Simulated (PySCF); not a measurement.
Gas-phase reaction: 2 HF + Cl2 → F2 + 2 HCl

Computed with PySCF and rigid-rotor harmonic-oscillator thermochemistry at 1 bar. The comparison is the NASA 1993 polynomial table, which mixes measured and estimated data. † marks an energy on the PBE0/def2-TZVP geometry and frequencies; other levels use their own. MP2 freezes the core. 6-31G* has spherical d functions here. All species are closed-shell singlets. B3LYP is the form with VWN-RPA correlation. MP2 isn't extrapolated to the basis-set limit.

Levels: a) ωB97X-V/def2-TZVP†; b) M06-2X/def2-TZVP†; c) PBE0/def2-SVP†; d) MP2/def2-SVP†; e) B3LYP/6-31G*.

Question: Order the levels by the distance of their ΔH°(298 K) from the table for this reaction, closest first.

Answer: b (+7 kJ), a (-27 kJ), d (-41 kJ), c (-61 kJ), e (-109 kJ)

The table gives 360 kJ. The order holds for this reaction alone, and for the 1993 entries, some of which have been revised since.
